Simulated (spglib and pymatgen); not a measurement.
```
Sr2TaMnO6
1.0
    0.00000     4.01750     4.01750
    4.01750     0.00000     4.01750
    4.01750     4.01750     0.00000
Sr Ta Mn O
2 1 1 6
Cartesian
  6.02626   6.02626   6.02626
  2.00875   2.00875   2.00875
  0.00000   0.00000   0.00000
  4.01750   4.01750   4.01750
  4.01750   4.01750   6.04739
  4.01750   4.01750   1.98762
  6.04739   4.01750   4.01750
  1.98762   4.01750   4.01750
  4.01750   6.04739   4.01750
  4.01750   1.98762   4.01750
```

Q: Compute the reciprocal basis b1, b2, b3 (a_i·b_j = 2π δ_ij).

A: rows in 1/Å:
```
-0.7820   0.7820   0.7820
 0.7820  -0.7820   0.7820
 0.7820   0.7820  -0.7820
```

Zone volume 1.913 Å⁻³.

Q: Reduce the Γ-centred 10×10×10 Monkhorst–Pack mesh by symmetry and time reversal: how many points are left?

A: 47 of 1000.

Structure: Materials Project mp-1218683, relaxed with DFT. (spglib and pymatgen; tolerance 0.01 Å.)
